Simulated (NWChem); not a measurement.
System: C$_{3}$H$_{5}$BFN; SMILES B(CC#N)(F)C

```xyz
11

C     -1.5661    -0.8122     0.0000
B     -0.0107    -0.9231     0.0000
F      0.5950    -2.1199     0.0000
C      0.9921     0.3229     0.0000
C      0.3541     1.6297     0.0000
N     -0.2033     2.6605     0.0000
H     -1.8990    -0.2166     0.8781
H     -2.0863    -1.7883     0.0000
H     -1.8990    -0.2166    -0.8781
H      1.6627     0.2255     0.8835
H      1.6627     0.2255    -0.8835
```
Atoms are numbered in this order, from 1.

All runs: NWChem. Pople sets run with spherical d functions. Medium grid unless said otherwise, to which SCAN and Minnesota functionals are sensitive. Structure relaxed at the PBE-D3(BJ)/def2-SVP level. Hybrids' shares of exact exchange are those that their runs print; pure functionals count as 0. The functionals differ in more than this share.

```
row            share of exact exchange  highest occupied level (eV)
-------------  -----------------------  ---------------------------
PBE/6-31G*                        0.00                        -7.16
SCAN/6-31G*                       0.00                        -7.55
B3LYP/6-31G*                      0.20                        -8.34
B3PW91/6-31G*                     0.20                        -8.41
PBE0/6-31G*                       0.25                        -8.64
PW6B95/6-31G*                     0.28                     withheld
```

Task: Fit a straight line of the last column on the one before it, predict the withheld value, and compare with the run.

Result: 
1. Means of the 5 shown rows: x = 0.130, y = -8.020. Slope Σ(x − x̄)(y − ȳ)/Σ(x − x̄)² = -0.2970/0.05800 = -5.121; intercept -7.354.
2. The shown rows scatter about the line by 0.125 (root mean square); the largest residual is -0.20, at SCAN/6-31G*.
3. At x = 0.28 (PW6B95/6-31G*; beyond the shown range) the line gives -8.79.
4. The run gives -8.71, +0.08 from the line, 0.6 times the scatter.
